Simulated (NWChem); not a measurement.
|  | SMILES | formula | geometry optimised at |
|---|---|---|---|
| A | C#Cc1ccccc1 | C8H6 | PBE0/def2-SVP |
| B | C1CCCC=C1 | C6H10 | PBE0/def2-SVP |
| C | c1sc(cc1)F | C4H3FS | B3LYP/6-31G* (spherical d) |
| D | Nc1ccccc1 | C6H7N | PBE0/def2-SVP |

Q: Rank by dipole moment, lowest first, as NWChem gives it at B3LYP/6-31G*. Flexible species stand in one conformer each, which need not be the lowest.

A: B (0.23 D), A (0.62 D), C (1.48 D), D (1.83 D)
